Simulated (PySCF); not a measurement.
CH6SSiZn, SMILES C[S][Zn][SiH3].

Geometry: ωB97X-D3(BJ)/def2-SVP. The structure was generated by enumeration; whether it is a known compound was not checked. Other conformers were not sampled.

Computed with r2SCAN/def2-TZVP run with PySCF.

Gas-phase values at a fixed geometry.

Computed frontier levels, gap, dipole moment and polarisability:
```json
{
 "highest_occupied_level": "-5.75 eV",
 "lowest_empty_level": "-1.78 eV",
 "orbital_gap": "3.97 eV",
 "dipole_moment": "1.38 D",
 "quadrupole, principal values (traceless, Buckingham form, about the centre of nuclear charge)": "-9.12, 0.88, 8.24 D·Å",
 "mean_static_polarisability": "92.5 bohr³ (13.71 Å³)",
 "polarisability_principal_values": "69.9, 77.8, 129.8 bohr³"
}
```
